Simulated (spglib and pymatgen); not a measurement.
## Rb3MgH5 in P4/ncc

Space group P4/ncc, origin choice 1 (No. 130); a = b = 8.072 Å, c = 12.329 Å, α = β = γ = 90.00°

```json
[
 {"atom": "Rb", "site": "4c", "symmetry": "4..", "x": "0.5000", "y": "0.0000", "z": "0.0118"},
 {"atom": "Rb", "site": "8f", "symmetry": "..2", "x": "0.1871", "y": "0.1871", "z": "0.2500"},
 {"atom": "Mg", "site": "4b", "symmetry": "-4..", "x": "0.0000", "y": "0.0000", "z": "0.0000"},
 {"atom": "H", "site": "4c", "symmetry": "4..", "x": "0.0000", "y": "0.5000", "z": "0.2291"},
 {"atom": "H", "site": "16g", "symmetry": "1", "x": "0.4008", "y": "0.3469", "z": "0.0919"}
]
```

Problem. List all atoms of the conventional cell.

Solution. 36 atoms, in fractional coordinates:

| atom | x | y | z |
|---|---|---|---|
| Rb | 0.0000 | 0.5000 | 0.4882 |
| Rb | 0.0000 | 0.5000 | 0.9882 |
| Rb | 0.5000 | 0.0000 | 0.0118 |
| Rb | 0.5000 | 0.0000 | 0.5118 |
| Rb | 0.1871 | 0.1871 | 0.2500 |
| Rb | 0.1871 | 0.8129 | 0.7500 |
| Rb | 0.3129 | 0.3129 | 0.7500 |
| Rb | 0.3129 | 0.6871 | 0.2500 |
| Rb | 0.6871 | 0.3129 | 0.2500 |
| Rb | 0.6871 | 0.6871 | 0.7500 |
| Rb | 0.8129 | 0.1871 | 0.7500 |
| Rb | 0.8129 | 0.8129 | 0.2500 |
| Mg | 0.0000 | 0.0000 | 0.0000 |
| Mg | 0.0000 | 0.0000 | 0.5000 |
| Mg | 0.5000 | 0.5000 | 0.0000 |
| Mg | 0.5000 | 0.5000 | 0.5000 |
| H | 0.0000 | 0.5000 | 0.2291 |
| H | 0.0000 | 0.5000 | 0.7291 |
| H | 0.5000 | 0.0000 | 0.2709 |
| H | 0.5000 | 0.0000 | 0.7709 |
| H | 0.0992 | 0.1531 | 0.9081 |
| H | 0.0992 | 0.8469 | 0.4081 |
| H | 0.1531 | 0.0992 | 0.5919 |
| H | 0.1531 | 0.9008 | 0.0919 |
| H | 0.3469 | 0.4008 | 0.4081 |
| H | 0.3469 | 0.5992 | 0.9081 |
| H | 0.4008 | 0.3469 | 0.0919 |
| H | 0.4008 | 0.6531 | 0.5919 |
| H | 0.5992 | 0.3469 | 0.5919 |
| H | 0.5992 | 0.6531 | 0.0919 |
| H | 0.6531 | 0.4008 | 0.9081 |
| H | 0.6531 | 0.5992 | 0.4081 |
| H | 0.8469 | 0.0992 | 0.0919 |
| H | 0.8469 | 0.9008 | 0.5919 |
| H | 0.9008 | 0.1531 | 0.4081 |
| H | 0.9008 | 0.8469 | 0.9081 |

Structure: Materials Project mp-23948, relaxed with DFT. Worked out with spglib and pymatgen to 0.01 Å.
